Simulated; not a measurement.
A run for the program: R-CCSD(T)/def2-TZVPP on CH4O2Pb (SMILES C[O][Pb][OH]), a point of a torsion scan. Elements past Kr take the def2 small-core potentials; no spin–orbit coupling. The run froze 12 orbitals, filled d shells among them.

Input for the program:
```yaml
crystal:
  periodic: [false, false, false]
  atoms:
    - {symbol: C, position_ang: [-1.41763385, 0.19167905, 0.68032298]}
    - {symbol: O, position_ang: [-0.42090638, 0.62733156, -0.17384839]}
    - {symbol: Pb, position_ang: [0.95072935, 0.33334691, -1.69338290]}
    - {symbol: O, position_ang: [0.15254407, -1.17126186, -2.94690428]}
    - {symbol: H, position_ang: [-2.14400194, 0.99748505, 0.84762516]}
    - {symbol: H, position_ang: [-0.98594556, -0.08590373, 1.65091344]}
    - {symbol: H, position_ang: [-1.95517906, -0.67792251, 0.27962407]}
    - {symbol: H, position_ang: [-0.65738076, -1.66193156, -2.84679153]}
basis:
  gaussian:
    orbitals: def2-TZVPP
magnetization: {spin_polarized: false}
correlation: {method: ccsd_t, electrons: outside_noble_gas}
scf: {lower_state_search: off}
```

**Question.** What total energy does the run end on?

**Answer.** -382.6404 hartree (reference determinant -381.8497, T1 diagnostic 0.018).

**Question.** How many basis functions does it have, and what does it roughly cost on one machine?

**Answer.** 199 functions; roughly 3 core-minutes.
